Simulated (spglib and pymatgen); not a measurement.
Total pair distribution g(r) of the ideal crystal, all pairs weighted alike, broadened by a Gaussian of σ = 0.08 Å:

```csv
r (Å),g(r)
2.1,0.00
2.2,0.01
2.3,0.17
2.4,1.28
2.5,2.53
2.6,2.19
2.7,2.99
2.8,2.67
2.9,2.17
3.0,2.16
3.1,1.16
3.2,0.16
3.3,0.14
3.4,0.59
3.5,0.61
3.6,0.63
3.7,1.02
3.8,0.80
3.9,0.45
4.0,0.16
4.1,0.55
4.2,1.25
4.3,1.13
4.4,1.12
4.5,1.16
4.6,0.97
4.7,0.96
4.8,1.02
4.9,1.03
5.0,1.29
5.1,1.27
5.2,1.18
5.3,1.58
5.4,0.84
5.5,0.51
5.6,0.77
5.7,1.41
5.8,1.53
5.9,1.08
6.0,1.15
```

Question: To which candidate does the pair distribution belong?
(A) NbGePt, Pnma (No. 62), a = 6.5503 Å, b = 3.9017 Å, c = 7.5719 Å, α = β = γ = 90.00°
(B) MnNbP, Pnma (No. 62), a = 6.2595 Å, b = 3.5096 Å, c = 7.5018 Å, α = β = γ = 90.00°
(C) MnNbGe, P-62m (No. 189), a = b = 6.6234 Å, c = 3.6892 Å, α = β = 90.00°, γ = 120.00°

Answer: C, MnNbGe, P-62m (No. 189), a = b = 6.6234 Å, c = 3.6892 Å, α = β = 90.00°, γ = 120.00°

Other candidates: NbGePt, DFT-relaxed, Materials Project mp-1103346; MnNbP, DFT-relaxed, Materials Project mp-20335.

Coordinates from mp-9951 of the Materials Project (computed, not measured). Analysis: spglib and pymatgen, 0.01 Å.
